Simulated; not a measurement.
A thermal frame of composition Cu11Sn, cell Cu44Sn4, first heated far above this temperature, then brought to it [in the run: it was liquid; mean temperature 1346 K (target 1300 K); density 7.71 g/cm³, volume +5 % from the start cell's; mean pressure 0.8 GPa against a target of 0], from MD with PBE at 1300 K. Method: PBE (plane waves, PAW).

plane-wave cutoff: 420 eV
k-points: one point, (1/4, 1/4, 1/4)
Fermi-Dirac width: 0.112 eV
spin: not polarised; no spin-orbit coupling

A check of the k-sampling: on the last frame of the same run a denser mesh moved the PBE forces by 0.064 eV/Å rms, the static pressure by -0.09 GPa and the free energy by -2 meV/atom.

```yaml
crystal:
  lattice:
    - [8.89817, 0.00000, 0.00000]
    - [0.00000, 8.89817, 0.00000]
    - [0.00000, 0.00000, 8.89817]
  atoms:
    - { symbol: Cu, position: [0.27196, 0.49002, 0.75514] }
    - { symbol: Cu, position: [0.48797, 0.90287, 0.23082] }
    - { symbol: Cu, position: [0.75652, 0.34396, 0.63662] }
    - { symbol: Cu, position: [0.45220, 0.45473, 0.22061] }
    - { symbol: Cu, position: [0.45911, 0.06443, 0.94254] }
    - { symbol: Cu, position: [0.56808, 0.90146, 0.51677] }
    - { symbol: Cu, position: [0.09301, 0.02308, 0.64934] }
    - { symbol: Cu, position: [0.83071, 0.37604, 0.89887] }
    - { symbol: Cu, position: [0.97474, 0.76370, 0.35065] }
    - { symbol: Cu, position: [0.94969, 0.26698, 0.44533] }
    - { symbol: Cu, position: [0.62576, 0.84179, 0.75800] }
    - { symbol: Cu, position: [0.91841, 0.09194, 0.84879] }
    - { symbol: Cu, position: [0.90704, 0.29669, 0.13865] }
    - { symbol: Cu, position: [0.18717, 0.70013, 0.86994] }
    - { symbol: Cu, position: [0.98034, 0.81290, 0.05857] }
    - { symbol: Cu, position: [0.13662, 0.75221, 0.58268] }
    - { symbol: Cu, position: [0.69429, 0.40385, 0.37158] }
    - { symbol: Cu, position: [0.50660, 0.34040, 0.89450] }
    - { symbol: Cu, position: [0.34836, 0.88457, 0.69881] }
    - { symbol: Cu, position: [0.82052, 0.04679, 0.24614] }
    - { symbol: Cu, position: [0.19949, 0.29233, 0.94252] }
    - { symbol: Cu, position: [0.66852, 0.70040, 0.28161] }
    - { symbol: Cu, position: [0.82541, 0.03315, 0.56695] }
    - { symbol: Cu, position: [0.50471, 0.60976, 0.76341] }
    - { symbol: Cu, position: [0.33773, 0.21107, 0.73990] }
    - { symbol: Cu, position: [0.33595, 0.53767, 0.01241] }
    - { symbol: Cu, position: [0.19800, 0.99525, 0.95023] }
    - { symbol: Cu, position: [0.90715, 0.52433, 0.32168] }
    - { symbol: Cu, position: [0.64852, 0.24539, 0.13022] }
    - { symbol: Cu, position: [0.39503, 0.20432, 0.23496] }
    - { symbol: Cu, position: [0.45016, 0.79691, 0.96736] }
    - { symbol: Cu, position: [0.13389, 0.46470, 0.47789] }
    - { symbol: Cu, position: [0.04971, 0.52167, 0.01889] }
    - { symbol: Cu, position: [0.28177, 0.95978, 0.45908] }
    - { symbol: Cu, position: [0.06628, 0.30958, 0.74338] }
    - { symbol: Cu, position: [0.09873, 0.07657, 0.18148] }
    - { symbol: Cu, position: [0.20519, 0.21396, 0.44568] }
    - { symbol: Cu, position: [0.62387, 0.12811, 0.73501] }
    - { symbol: Cu, position: [0.16633, 0.37129, 0.19866] }
    - { symbol: Cu, position: [0.61824, 0.14859, 0.41801] }
    - { symbol: Cu, position: [0.41492, 0.63959, 0.37740] }
    - { symbol: Cu, position: [0.97869, 0.56733, 0.74945] }
    - { symbol: Cu, position: [0.92951, 0.83587, 0.77702] }
    - { symbol: Cu, position: [0.21642, 0.84056, 0.16435] }
    - { symbol: Sn, position: [0.75679, 0.67792, 0.54430] }
    - { symbol: Sn, position: [0.71155, 0.93773, 0.02790] }
    - { symbol: Sn, position: [0.43682, 0.40864, 0.53546] }
    - { symbol: Sn, position: [0.74169, 0.61154, 0.98656] }
```

Q: Give the forces on all atoms (eV/Å), the static pressure (no kinetic part).

A: 
```csv
atom,Fx Fy Fz
Cu1,-0.547 -0.651 -0.775
Cu2,-0.487 0.550 0.530
Cu3,0.227 0.233 -0.070
Cu4,1.236 -0.881 -0.414
Cu5,-0.196 0.656 0.552
Cu6,-0.698 0.179 -1.282
Cu7,0.481 0.442 0.005
Cu8,-0.002 -1.666 -0.761
Cu9,0.692 1.631 -0.299
Cu10,-1.016 -0.437 -0.418
Cu11,0.796 0.613 0.685
Cu12,-0.262 0.757 0.454
Cu13,0.657 -0.217 0.749
Cu14,-0.342 2.393 0.134
Cu15,-0.374 -0.022 0.020
Cu16,-0.183 -0.521 0.068
Cu17,-1.058 -0.333 -0.222
Cu18,0.633 0.530 0.410
Cu19,0.276 0.011 1.107
Cu20,0.633 0.348 1.619
Cu21,0.960 -0.726 2.833
Cu22,0.129 -0.066 -0.948
Cu23,0.090 -0.085 0.041
Cu24,0.410 -0.314 0.003
Cu25,-0.200 -1.335 -1.439
Cu26,-0.044 0.152 0.102
Cu27,-0.351 -0.074 -1.452
Cu28,1.087 -0.505 -0.830
Cu29,-0.594 -0.097 -0.221
Cu30,-0.517 -1.425 -0.123
Cu31,-0.747 -0.568 0.260
Cu32,0.048 1.250 0.392
Cu33,-0.581 0.253 -0.093
Cu34,0.417 -0.372 -1.600
Cu35,-1.747 -0.540 -2.551
Cu36,-0.228 0.921 0.865
Cu37,0.536 -0.442 0.086
Cu38,0.013 -0.046 -0.120
Cu39,0.412 -0.177 1.294
Cu40,-0.225 0.167 -0.040
Cu41,-0.808 2.542 0.678
Cu42,-0.252 -0.124 -0.705
Cu43,0.007 -0.242 -0.112
Cu44,1.242 -1.126 0.839
Sn45,0.569 -0.708 1.244
Sn46,-0.075 0.455 -0.866
Sn47,0.792 -0.838 -0.022
Sn48,-0.810 0.456 0.394
```
* **static pressure (no kinetic part)**: -1.16 GPa
